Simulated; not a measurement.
Input:
A basis named .json is the Basis Set Exchange file of that set.

Input for the program:
```yaml
crystal:
  periodic: [false, false, false]
  atoms:
    - {symbol: C, position_ang: [-0.47405395, 1.39894466, -0.52796361]}
    - {symbol: C, position_ang: [-0.38599760, -0.11682684, -0.36366009]}
    - {symbol: C, position_ang: [-1.69857906, -0.70324892, 0.15235700]}
    - {symbol: C, position_ang: [0.77242340, -0.49729897, 0.55823938]}
    - {symbol: N, position_ang: [2.04993320, -0.10331456, 0.03528619]}
    - {symbol: H, position_ang: [0.47302132, 1.80536197, -0.88334974]}
    - {symbol: H, position_ang: [-0.71205540, 1.87670751, 0.42747603]}
    - {symbol: H, position_ang: [-1.25512898, 1.67197360, -1.24004050]}
    - {symbol: H, position_ang: [-0.16764896, -0.55589574, -1.34301878]}
    - {symbol: H, position_ang: [-1.64837683, -1.79156365, 0.23414033]}
    - {symbol: H, position_ang: [-2.52648541, -0.45563346, -0.51416390]}
    - {symbol: H, position_ang: [-1.94133398, -0.30465751, 1.14173879]}
    - {symbol: H, position_ang: [0.77057344, -1.58650621, 0.73666695]}
    - {symbol: H, position_ang: [0.61509119, -0.05136855, 1.55677763]}
    - {symbol: H, position_ang: [2.76005442, -0.37463558, 0.72293372]}
basis:
  gaussian:
    orbitals: cc-pwCVTZ.json
magnetization: {spin_polarized: true, initial_magnetization: 1}
correlation: {method: ccsd_t, electrons: outside_noble_gas}
```

Which total energy does the run end on?

-212.76482 Eh (CCSD(T)/cc-pwCVTZ).

It need not be the lowest isomer of its formula.
